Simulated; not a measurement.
# Gaps and decay in KF/AgCl stacks

Aim: gap, minibands and decay constants of KF/AgCl superlattices of several periods. The crystals are KF rock salt(001) and AgCl rock salt(001), on a common net of side 3.833 Å (+0.0 % and -3.4 % against typed lattice constants near PBE's). Layer spacings come from each crystal relaxed along the normal on that net, and the joins take the mean spacing. The stacks are then relaxed. The first steps treat the bulk crystals alone. r2SCAN has lattice constants of its own, so the true strain differs.

Main program and level: unnamed code; r2SCAN DFT, plane waves, PAW files, in the first sound run; inputs show where later runs differ.

## Step 1: The starting structure

The structure is cubic, space group Fm-3m (No. 225). Conventional cell: a = 5.420 Å, b = 5.420 Å, c = 5.420 Å, α = 90.00°, β = 90.00°, γ = 90.00°. Nearest to F lie 6 K at 2.71 Å. K has 6 F at 2.71 Å nearest. Farther neighbours and most contacts between anions are not listed.

## Step 2: Relaxing along the normal, strain 0.0001, crystal KF rock salt(001)

The crystal is held to the common net and relaxed along the normal.

input.yaml reads:

```yaml
crystal:
  lattice:
    - [3.833, 0.0, 0.0]
    - [0.0, 3.833, 0.0]
    - [0.0, 0.0, 5.4195235908]
  atoms:
    - { symbol: F, position: [0.0, 0.0, 0.0] }
    - { symbol: K, position: [0.5, 0.5, 0.0] }
    - { symbol: F, position: [0.5, 0.5, 0.5] }
    - { symbol: K, position: [0.0, 0.0, 0.5] }
kpoints:
  mp_grid: { grid: [6, 6, 4] }
scf:
  occupations: { method: fixed }
  max_iter: 120
hamiltonian:
  xc: r2scan
output: {}
relax:
  f_tol: 0.01
  max_steps: 40
  cell: { fix: [a, b, angles] }
```

Run with:

```
$ dft run input.yaml --threads 4 --pin off --max-ram 10240MiB --backend cpu --events-out ev --progress --plain --runs-dir out
```

Numbers of over 12 decimals in the logs are rounded to 6 here.

Log:

```text
Engine: dft, aarch64-unknown-linux-gnu
Pseudopotentials: kind: paw
Pseudopotential: F, paw, valence charge 7, recommended cutoff 500 eV (meta_gga), F.paw
Pseudopotential: K, paw, valence charge 9, recommended cutoff 500 eV (meta_gga), K.paw
Functional definition: r2SCAN
  parameter k0 = 0.174
  parameter k1 = 0.065
  parameter a1 = 4.9479
  exchange = r2scan_x(k0 = k0, k1 = k1, a1 = a1)
  correlation = r2scan_c
Crystal: 4 atoms, lattice volume = 79.623 Å³
Basis set: ecut = 500 eV, 1963 PW (Γ), exchange–correlation on 120×120×160 points (64 copies of the dense FFT grid, shifted against one another)
Bands: 20, of which v1, the nominal top of the filled ones, is band 16 counted from 1 (15 counted from 0)
Symmetry: 32 space group operations
Space group: I4/mmm (ITA 139), of the structure as read, at distance tolerance 4.3e-5 Å
k-points: 30 of 144
Non-local potential: F, projectors of the file, l = 0: 2, l = 1: 2, l = 2: 1
Non-local potential: K, projectors of the file, l = 0: 3, l = 1: 2, l = 2: 2
PAW form: soft (Blöchl's): semilocal exchange-correlation on the pseudo side does not see the compensation charge
PAW frozen core: F, regenerated for the run's functional (the file was generated under x = pbe(κ = 0.804, μ = 0.219515), c = pbe(β = 0.066725))
PAW frozen core: K, regenerated for the run's functional (the file was generated under x = pbe(κ = 0.804, μ = 0.219515), c = pbe(β = 0.066725))
PAW one-centre angular grid: F, 302 points (default); XC on 160 Gauss nodes
PAW one-centre angular grid: K, 302 points (default); XC on 160 Gauss nodes
Initial density: superposition of atomic densities (neutral atoms: chi_scale 0, normalization atom), corrected by the library's trained network
Initial wavefunctions: pseudopotential atomic-orbital guess
Functional: x = r2scan, c = r2scan; τ floored in thin density (d = 2e-4 eV/Å³)
SCF iter   1: F=—  HF=-4710.278396 eV  |F-HF|=—  |Δ(HF+E_count)|=         —  Δρ=6.86e-3  dr2=3.51e-2  dr2_τ=5.06e-2  ethr=1.77e-3  ⟨swp⟩=4.5  Hψ=2709  notcnv=0  defer=42
preconditioner: auto → Resta (q_TF=auto, 2.344 Å⁻¹)  ε∞=2.6  [insulator: Δε(μ)=6.933 eV  Ē_g=17.201 eV  n_scr=20 (ndim 8)  ℏωp=22.0 eV  f_vac=0.142  ε∞_Penn≈2.6]
SCF iter   2: F=—  HF=-4710.358557 eV  |F-HF|=—  |Δ(HF+E_count)|=   8.02e-2  Δρ=3.11e-3  dr2=3.19e-3  dr2_τ=7.41e-4  ethr=1.10e-4  ⟨swp⟩=3.0  Hψ=1430  notcnv=0  defer=58
SCF iter   3: F=—  HF=-4710.358105 eV  |F-HF|=—  |Δ(HF+E_count)|=   4.52e-4  Δρ=1.18e-3  dr2=7.21e-4  dr2_τ=8.07e-5  ethr=9.97e-6  ⟨swp⟩=3.0  Hψ=1108  notcnv=0  defer=58
SCF iter   4: F=—  HF=-4710.357872 eV  |F-HF|=—  |Δ(HF+E_count)|=   2.33e-4  Δρ=2.54e-4  dr2=2.56e-5  dr2_τ=4.62e-6  ethr=2.25e-6  ⟨swp⟩=3.0  Hψ=1117  notcnv=0  defer=58
SCF iter   5: F=—  HF=-4710.357880 eV  |F-HF|=—  |Δ(HF+E_count)|=   7.80e-6  Δρ=4.11e-5  dr2=1.68e-6  dr2_τ=1.25e-7  ethr=8.00e-8  ⟨swp⟩=2.0  Hψ=1030  notcnv=0  defer=11
SCF iter   6: F=-4710.357880 eV  HF=-4710.357880 eV  |F-HF|=7.32e-9  |Δ(HF+E_count)|=   6.67e-8  Δρ=1.24e-5  dr2=9.79e-8  dr2_τ=1.52e-8  ethr=3.13e-10  ⟨swp⟩=3.0  Hψ=2493  notcnv=0
SCF 1 converged in 6 iterations: F = -4710.357880 eV  dr2 = 9.79e-8
  greatest PAW one-centre occupation: 0.989 electrons in one spin orbital (limit 2), on the K atom at site 3 (counted from 0), in its partial waves of l = 0
relax step   1: F+E_penalty+E_count = -4710.35787997 eV  Δ(F+E_penalty+E_count) = +0.000e0 eV  max|allowed force component| = 7.778e-30 eV/Å  Δτ_max = 0.0000 Å  P = -1.749 GPa  Ω = 79.623 Å³  fix = [a, b, alpha, beta, gamma]  reactions: a -1.752, b -1.752 GPa  (6 SCF iters, dr2 threshold 1.00e-7 eV, accepted)
Crystal: 4 atoms, lattice volume = 77.873 Å³
Basis set: ecut = 500 eV, 1939 PW (Γ), exchange–correlation on 120×120×160 points (64 copies of the dense FFT grid, shifted against one another)
Initial density: handed on by an earlier stage of this run
Initial wavefunctions: those handed on with the density
iter 1 solved again at ethr=6.40e-6 eV; its pass at ethr=3.10e-3 eV (dr2=2.05e-3 eV) is discarded
SCF iter   1: F=—  HF=-4710.356290 eV  |F-HF|=—  |Δ(HF+E_count)|=         —  Δρ=1.51e-3  dr2=2.09e-3  dr2_τ=1.93e-2  ethr=6.40e-6  ⟨swp⟩=2.0  Hψ=3378  notcnv=0  defer=29
automatic band count: iteration 1 solves 19 bands in place of 20: the levels show a gap, and the empty bands left out lie too high to hold charge; the band table lists the bands solved (type scf.n_extra_bands for more)
preconditioner: auto → Resta (q_TF=auto, 2.352 Å⁻¹)  ε∞=2.7  [insulator: Δε(μ)=6.689 eV  Ē_g=16.836 eV  n_scr=18 (ndim 8)  ℏωp=22.3 eV  f_vac=0.136  ε∞_Penn≈2.7]
SCF iter   2: F=—  HF=-4710.370057 eV  |F-HF|=—  |Δ(HF+E_count)|=   1.38e-2  Δρ=7.59e-4  dr2=4.00e-4  dr2_τ=4.20e-5  ethr=6.40e-6  ⟨swp⟩=3.0  Hψ=1175  notcnv=0  defer=29
SCF iter   3: F=—  HF=-4710.369944 eV  |F-HF|=—  |Δ(HF+E_count)|=   1.13e-4  Δρ=2.68e-4  dr2=5.98e-5  dr2_τ=5.17e-6  ethr=1.25e-6  ⟨swp⟩=3.0  Hψ=1097  notcnv=0  defer=29
SCF iter   4: F=—  HF=-4710.369952 eV  |F-HF|=—  |Δ(HF+E_count)|=   7.79e-6  Δρ=7.15e-5  dr2=2.75e-6  dr2_τ=4.16e-7  ethr=1.87e-7  ⟨swp⟩=2.3  Hψ=932  notcnv=0  defer=4
SCF iter   5: F=-4710.369954 eV  HF=-4710.369955 eV  |F-HF|=3.08e-8  |Δ(HF+E_count)|=   2.33e-6  Δρ=2.28e-5  dr2=2.20e-7  dr2_τ=3.32e-8  ethr=1.25e-9  ⟨swp⟩=4.3  Hψ=2075  notcnv=0
SCF 2 converged in 5 iterations: F = -4710.369954 eV  dr2 = 2.20e-7
relax step   2: F+E_penalty+E_count = -4710.36995448 eV  Δ(F+E_penalty+E_count) = -1.207e-2 eV  max|allowed force component| = 3.382e-29 eV/Å  Δτ_max = 0.0000 Å  P = -1.089 GPa  Ω = 77.873 Å³  energy of the carried Pulay correction = +5.408e-4 eV  fix = [a, b, alpha, beta, gamma]  reactions: a -1.490, b -1.490 GPa  (5 SCF iters, dr2 threshold 4.00e-7 eV, accepted)
Crystal: 4 atoms, lattice volume = 77.527 Å³
iter 1 solved again at ethr=2.49e-7 eV; its pass at ethr=3.10e-3 eV (dr2=7.98e-5 eV) is discarded
SCF iter   1: F=—  HF=-4710.369297 eV  |F-HF|=—  |Δ(HF+E_count)|=         —  Δρ=3.14e-4  dr2=8.83e-5  dr2_τ=7.79e-4  ethr=2.49e-7  ⟨swp⟩=2.4  Hψ=2969  notcnv=0  defer=26
automatic band count: iteration 1 solves 19 bands in place of 20: the levels show a gap, and the empty bands left out lie too high to hold charge; the band table lists the bands solved (type scf.n_extra_bands for more)
preconditioner: auto → Resta (q_TF=auto, 2.354 Å⁻¹)  ε∞=2.8  [insulator: Δε(μ)=6.714 eV  Ē_g=16.826 eV  n_scr=18 (ndim 8)  ℏωp=22.3 eV  f_vac=0.138  ε∞_Penn≈2.8]
SCF iter   2: F=—  HF=-4710.370321 eV  |F-HF|=—  |Δ(HF+E_count)|=   1.02e-3  Δρ=1.62e-4  dr2=1.71e-5  dr2_τ=1.67e-6  ethr=2.49e-7  ⟨swp⟩=2.0  Hψ=1112  notcnv=0  defer=29
SCF iter   3: F=—  HF=-4710.370317 eV  |F-HF|=—  |Δ(HF+E_count)|=   4.31e-6  Δρ=5.96e-5  dr2=3.13e-6  dr2_τ=2.69e-7  ethr=5.33e-8  ⟨swp⟩=2.0  Hψ=1029  notcnv=0  defer=29
SCF iter   4: F=-4710.370317 eV  HF=-4710.370317 eV  |F-HF|=1.14e-7  |Δ(HF+E_count)|=   1.46e-7  Δρ=1.77e-5  dr2=1.59e-7  dr2_τ=2.51e-8  ethr=6.47e-10  ⟨swp⟩=2.9  Hψ=2427  notcnv=0
SCF 3 converged in 4 iterations: F = -4710.370317 eV  dr2 = 1.59e-7
relax step   3: F+E_penalty+E_count = -4710.37031742 eV  Δ(F+E_penalty+E_count) = -3.629e-4 eV  max|allowed force component| = 1.114e-29 eV/Å  Δτ_max = 0.0000 Å  P = -0.938 GPa  Ω = 77.527 Å³  energy of the carried Pulay correction = +6.501e-4 eV  fix = [a, b, alpha, beta, gamma]  reactions: a -1.436, b -1.436 GPa  (4 SCF iters, dr2 threshold 2.07e-7 eV, accepted)
[...]
relax step   4: F+E_penalty+E_count = -4710.37030951 eV  Δ(F+E_penalty+E_count) = +7.904e-6 eV  max|allowed force component| = 3.873e-29 eV/Å  Δτ_max = 0.0000 Å  P = -0.964 GPa  Ω = 77.585 Å³  energy of the carried Pulay correction = +6.319e-4 eV  fix = [a, b, alpha, beta, gamma]  reactions: a -1.445, b -1.445 GPa  (4 SCF iters, dr2 threshold 8.20e-9 eV, accepted)
Initial wavefunctions: pseudopotential atomic-orbital guess (no wavefunctions were taken with the density)
iter 1 solved again at ethr=3.30e-8 eV; its pass at ethr=3.10e-3 eV (dr2=1.06e-5 eV) is discarded
SCF iter   1: F=—  HF=-4710.369579 eV  |F-HF|=—  |Δ(HF+E_count)|=         —  Δρ=9.28e-5  dr2=6.48e-7  dr2_τ=2.90e-6  ethr=3.30e-8  ⟨swp⟩=3.0  Hψ=4298  notcnv=0  defer=55
preconditioner: auto → Resta (q_TF=auto, 2.354 Å⁻¹)  ε∞=2.7  [insulator: Δε(μ)=6.711 eV  Ē_g=17.059 eV  n_scr=18 (ndim 8)  ℏωp=22.3 eV  f_vac=0.138  ε∞_Penn≈2.7]
SCF iter   2: F=—  HF=-4710.369582 eV  |F-HF|=—  |Δ(HF+E_count)|=   2.08e-6  Δρ=4.70e-5  dr2=1.84e-7  dr2_τ=3.44e-7  ethr=2.02e-9  ⟨swp⟩=2.2  Hψ=919  notcnv=0  defer=41
SCF iter   3: F=—  HF=-4710.369582 eV  |F-HF|=—  |Δ(HF+E_count)|=   5.35e-7  Δρ=1.10e-5  dr2=3.99e-8  dr2_τ=9.08e-9  ethr=5.76e-10  ⟨swp⟩=2.0  Hψ=1020  notcnv=0  defer=41
SCF iter   4: F=—  HF=-4710.369582 eV  |F-HF|=—  |Δ(HF+E_count)|=   3.62e-9  Δρ=1.17e-6  dr2=2.72e-10  dr2_τ=1.27e-10  ethr=1.25e-10  ⟨swp⟩=2.0  Hψ=1020  notcnv=0  defer=41
SCF iter   5: F=-4710.369582 eV  HF=-4710.369582 eV  |F-HF|=1.82e-12  |Δ(HF+E_count)|=  5.79e-10  Δρ=2.34e-7  dr2=2.69e-11  dr2_τ=5.91e-12  ethr=1.00e-12  ⟨swp⟩=4.8  Hψ=2164  notcnv=0
SCF 5 converged in 5 iterations: F = -4710.369582 eV  dr2 = 2.69e-11
relax step   5: F+E_penalty+E_count = -4710.36958204 eV  Δ(F+E_penalty+E_count) = +7.275e-4 eV  max|allowed force component| = 2.657e-29 eV/Å  Δτ_max = 0.0000 Å  P = -0.956 GPa  Ω = 77.585 Å³  fix = [a, b, alpha, beta, gamma]  reactions: a -1.440, b -1.440 GPa  stress off target by 1.08e-2 GPa on what of the cell is left free  SCF on the basis re-selected at this cell (its energy is not comparable with the rows above)  (5 SCF iters)
basis re-selected at this cell: Δ(F+E_penalty+E_count) = +7.275e-4 eV, ΔP = +0.007 GPa vs the last step (what re-selecting the basis moved, of the pressure what is left beyond the Pulay correction that the steps carried, after the strain that the cell walked since its last selection, with what the two solves' SCF thresholds leave and, on support functions, any second-order correction that the steps lacked; it is no m [...]
SCF converged after 5 iterations
Free energy (F): -4710.369582 eV
Harris-Foulkes:  -4710.369582 eV  (|F-HF|=1.82e-12)
Internal energy: -4710.369582 eV  (E = F + TS)
E sigma→0 (E₀):  -4710.369582 eV
Fermi energy:    0.829839 eV
--- Per-component energies (eV) ---
  E_band       = -281.981200
  E_kinetic    = 926.782729
  E_local      = -2242.827978  (includes V_loc(G=0)·N_el)
  E_nonlocal   = 170.407730
  E_hartree    = 810.606051
  E_xc         = -428.956838
  E_vxc        = -609.284540  (∫ρ·V_xc dr)
  E_paw        = -1981.258786  (= ΣΔE_a)
  E_vpaw       = -188.347325  (= ΣTr[D̂ρ^β])
  E_aug_tail   = 0.002121  (compensation charges beyond the density's cutoff)
  E_vtau       = 40.073749  (kinetic-family band-sum trace: ∫τ·v_τ [+ j·A + Jᵃ·Aᵃ] dr)
  E_ewald      = -1964.669459
  E_core_change = -0.455153  (= ΣΔE_core)
  E_smearing   = -0.000000  (= −TS)
  E_closure    = -0.000000  (closes the sum)
  Σ components = -4710.369582   (vs F -4710.369582, Δ=0.00e0)
--- Forces (eV/Å), atoms counted from 1 ---
  atom   1  F     -0.00000000    -0.00000000     0.00000000
  atom   2  K     -0.00000000    -0.00000000    -0.00000000
  atom   3  F     -0.00000000    -0.00000000    -0.00000000
  atom   4  K     -0.00000000    -0.00000000    -0.00000000
  max |Σ_I F_I| component: 5.13e-28 eV/Å
--- Stress (GPa, compression-positive) ---
       -1.439752       0.000000      -0.000000
        0.000000      -1.439752       0.000000
       -0.000000       0.000000       0.010768
  P = ⅓ Tr σ = -0.9562 GPa (-9.562 kbar)
--- Relaxed structure (4 steps of the walk, 4 accepted, 1 SCFs on fresh bases) ---
  F+E_penalty+E_count = -4710.36958204 eV   max|allowed force component| = 2.657e-29 eV/Å   (the final SCF, on the basis selected at the relaxed cell)
  cell:  # Å, volume = 77.5848 Å³
    - [3.833, 0.0, 0.0]
    - [0.0, 3.833, 0.0]
    - [0.0, 0.0, 5.280789]
  atoms:
    - { symbol: F, position: [0, 0, 0] }
    - { symbol: K, position: [0.5, 0.5, 0] }
    - { symbol: F, position: [0.5, 0.5, 0.500000] }
    - { symbol: K, position: [0, 0, 0.500000] }
```

Wall time 6 s (4 threads of Arm Neoverse V2, shared host); peak memory 0.53 GiB.

Step by step:

```csv
step,energy less that of the first step (eV),largest force component (eV/Å),pressure (GPa),volume (Å³)
1,0.0000,0.0000,-1.75,79.62
2,-0.0121,0.0000,-1.09,77.87
3,-0.0124,0.0000,-0.94,77.53
4,-0.0124,0.0000,-0.96,77.58
5*,-0.0117,0.0000,-0.96,77.58
```

Relaxation steps marked * repeat the geometry before them on a plane-wave basis chosen anew for their cell, so energy and pressure can jump there.

Forces are held to the 32 operations that the run works with; a distortion that breaks them can't arise in this run.

| cell as run | before | after | change |
| --- | --- | --- | --- |
| a (Å) | 3.833 | 3.833 | +0.0 % |
| b (Å) | 3.833 | 3.833 | +0.0 % |
| c (Å) | 5.420 | 5.281 | -2.6 % |
| volume (Å³/atom) | 19.91 | 19.40 | -2.6 % |

Final coordinates:

```cif
data_structure
_symmetry_space_group_name_H-M 'P 1'
_symmetry_Int_Tables_number 1
_cell_length_a 3.8330
_cell_length_b 3.8330
_cell_length_c 5.2808
_cell_angle_alpha 90.000
_cell_angle_beta 90.000
_cell_angle_gamma 90.000
_cell_volume 77.58
loop_
_atom_site_label
_atom_site_type_symbol
_atom_site_fract_x
_atom_site_fract_y
_atom_site_fract_z
_atom_site_occupancy
F1 F 0.00000 0.00000 0.00000 1
K2 K 0.50000 0.50000 0.00000 1
F3 F 0.50000 0.50000 0.50000 1
K4 K 0.00000 0.00000 0.50000 1
```

Numbers from this step:

```yaml
free_energy: -4710.3696 eV
fermi_energy: 0.8298 eV
pressure: -0.9562 GPa
```

## Step 3: Band edges, strain 0.0001, crystal KF rock salt(001)

The band edges of this cell are searched, off the mesh as well.

input.yaml reads:

```yaml
crystal:
  lattice:
    - [3.833, 0.0, 0.0]
    - [0.0, 3.833, 0.0]
    - [0.0, 0.0, 5.2807891145]
  atoms:
    - { symbol: F, position: [0.0, 0.0, 0.0] }
    - { symbol: K, position: [0.5, 0.5, 0.0] }
    - { symbol: F, position: [0.5, 0.5, 0.5] }
    - { symbol: K, position: [0.0, 0.0, 0.5] }
kpoints:
  mp_grid: { grid: [6, 6, 6] }
  band_path: { path: [VBM, CBM], npoints: 24 }
scf:
  occupations: { method: fixed }
  max_iter: 120
hamiltonian:
  xc: r2scan
output:
  eigenvalues: true
checkpoint:
  write: KF.run
  compress: false
  write_wavefunctions: false
```

Log:

```text
[...]
Crystal: 4 atoms, lattice volume = 77.585 Å³
Basis set: ecut = 500 eV, 1939 PW (Γ), exchange–correlation on 120×120×160 points (64 copies of the dense FFT grid, shifted against one another)
Bands: 20, of which v1, the nominal top of the filled ones, is band 16 counted from 1 (15 counted from 0)
Symmetry: 32 space group operations
[...]
k-points: 40 of 216
[...]
SCF iter   1: F=—  HF=-4710.290337 eV  |F-HF|=—  |Δ(HF+E_count)|=         —  Δρ=6.90e-3  dr2=3.43e-2  dr2_τ=5.19e-2  ethr=1.77e-3  ⟨swp⟩=4.5  Hψ=3578  notcnv=0  defer=59
[...]
SCF iter   7: F=-4710.369580 eV  HF=-4710.369580 eV  |F-HF|=8.26e-9  |Δ(HF+E_count)|=   4.37e-8  Δρ=4.66e-6  dr2=1.54e-8  dr2_τ=7.34e-10  ethr=3.13e-10  ⟨swp⟩=4.2  Hψ=2856  notcnv=0
SCF 1 converged in 7 iterations: F = -4710.369580 eV  dr2 = 1.54e-8
[...]
NSCF: frozen V_eff on 40 k-points
[...]
SCF converged after 7 iterations
Free energy (F): -4710.369580 eV
[...]
Internal energy: -4710.369580 eV  (E = F + TS)
E sigma→0 (E₀):  -4710.369580 eV
Fermi energy:    0.829959 eV
[...]
--- Band table (eV; the first three rows and the last of 40) ---
  k-point 0: bands = [... 12 lower, 0.7327, 0.7902, 0.7902, 0.8300, 7.5407, 9.5006, 11.9572, 12.1704]
  k-point 1: bands = [... 12 lower, 0.7312, 0.7312, 0.7805, 0.7805, 7.7935, 9.6239, 11.3907, 11.9891]
  k-point 2: bands = [... 12 lower, 0.7307, 0.7307, 0.7585, 0.7585, 8.4522, 9.9866, 10.3764, 11.2857]
  k-point 39: bands = [... 12 lower, 0.6235, 0.6235, 0.6235, 0.6235, 11.1219, 11.1219, 11.1219, 11.1219]
```

Run time: 4.4 s. Hardware: 4 threads; peak memory 0.48 GiB; 16 s of CPU time.

Numbers from this step:

* Fermi energy: 0.8300 eV
* gap on the k-mesh: 6.711 eV
* gap on path: 6.711 eV, by band count; negative where bands overlap
* edge places on path: 0, 0 1/A along the path

Levels at VBM (eV): -0.19, -0.10, -0.10, -0.04, -0.04, 0.00, 6.71.

The searched edges give 6.71 eV, as on the mesh.

(Continued in part 2 of 4.)

[Logs are printed without paths, hosts, clocks, repeated set-up lines and the standing remarks that a program may print on its own settings, such as how far it seeks lower states.]

[Hosts, paths, dates, database ids (printed as entryN), source tags and the programs' standing remarks are cut or masked in the printed files.]
